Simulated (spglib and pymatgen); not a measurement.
Simulated powder pattern, Fe Kα, λ = 1.93735 Å (kinematic, ideal powder, no thermal factors, no anomalous dispersion; the 14 strongest lines at most, above 1 %, up to 2θ = 90°):

```
2θ (°)  I/Imax (%)
------  ----------
29.84           65
45.04           24
47.67          100
54.97           21
62.00           12
65.91           48
79.86          9.3
83.12           18
```

Problem. Which structure gives this pattern?
A. Gd(BOs)2, Fddd, origin choice 1 (No. 70), a = 6.6816 Å, b = 8.9654 Å, c = 9.8461 Å, α = β = γ = 90.00°
B. B4OsW, P-6m2 (No. 187), a = b = 2.9204 Å, c = 7.5235 Å, α = β = 90.00°, γ = 120.00°
C. B5Ir3W2, Imm2 (No. 44), a = 2.8845 Å, b = 15.7292 Å, c = 4.7092 Å, α = β = γ = 90.00°
D. Pr(BOs)2, Fddd, origin choice 1 (No. 70), a = 6.5976 Å, b = 9.1600 Å, c = 10.0895 Å, α = β = γ = 90.00°

Solution. B, B4OsW, P-6m2 (No. 187), a = b = 2.9204 Å, c = 7.5235 Å, α = β = 90.00°, γ = 120.00°

Other candidates: B5Ir3W2, DFT-relaxed, Materials Project mp-1228672; Gd(BOs)2, DFT-relaxed, Materials Project mp-1079837; Pr(BOs)2, DFT-relaxed, Materials Project mp-975738.

Structure: Materials Project mp-1228631, relaxed with DFT. (spglib and pymatgen; tolerance 0.01 Å.)
